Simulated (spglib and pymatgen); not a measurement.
Pr(CoB)$_{2}$ in I4/mmm

Space group I4/mmm (No. 139); a = 3.5730 Å, b = 3.5730 Å, c = 10.0703 Å, α = 90.00°, β = 90.00°, γ = 90.00°

```
atom  site  symmetry       x       y       z
----  ----  --------  ------  ------  ------
Pr      2a     4/mmm  0.0000  0.0000  0.0000
Co      4d      -4m2  0.0000  0.5000  0.2500
B       4e       4mm  0.0000  0.0000  0.3335
```

Question: Do the factor-group analysis of the Γ-point phonons.

Answer: Point group 4/mmm, 5 atoms in the primitive cell, 15 modes. Γ = A1g + B1g + 2Eg + 3A2u + 3Eu. Acoustic: A2u + Eu. IR active: 2A2u + 2Eu. Raman active: A1g + B1g + 2Eg. Silent: none. (Labels as in phonopy's character tables, standard setting.)

Structure: Materials Project mp-4322, relaxed with DFT. By spglib and pymatgen, symprec 0.01 Å.
